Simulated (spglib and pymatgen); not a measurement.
Film: Hf2Ge, I4/mcm (No. 140), a = b = 6.5805 Å, c = 5.2930 Å, α = β = γ = 90.00°.

Substrate: MgO, Fm-3m (No. 225), a = b = c = 4.1940 Å, α = β = γ = 90.00°; face (110).

**Question.** How well do low-index faces of Hf2Ge match MgO (110)? Give a small common cell within about 3 % in length and 1 % in angle.

**Answer.** This is not unique; one that fits is lattice matching after Zur and McGill, cells up to 250 Å², about 3 % in length and 1 % in angle, strain as put on the film; geometry alone, chemistry at the interface ignored.

| film face | film meshes | substrate meshes | area (Å²) | side 1 (Å) | side 2 (Å) | angle (°) | strain 1 (%) | strain 2 (%) |
|---|---|---|---|---|---|---|---|---|
| (001) | none | – | – | – | – | – | – | – |
| (100) | 5 | 14 | 174.1 | 8.39 | 20.76 | 90.0 | -0.7 | +0.7 |
| (110) | 8 | 15 | 186.6 | 5.14 | 36.32 | 90.0 | -3.0 | -2.4 |
| (101) | 7 | 16 | 199.0 | 8.39 | 24.09 | 80.0 | -0.7 | +2.9 |

MgO: Structure: Materials Project mp-1265, relaxed with DFT.

The structure is the DFT-relaxed one (GGA, GGA+U or r2SCAN) of Materials Project entry mp-9939. Worked out with spglib and pymatgen to 0.01 Å.
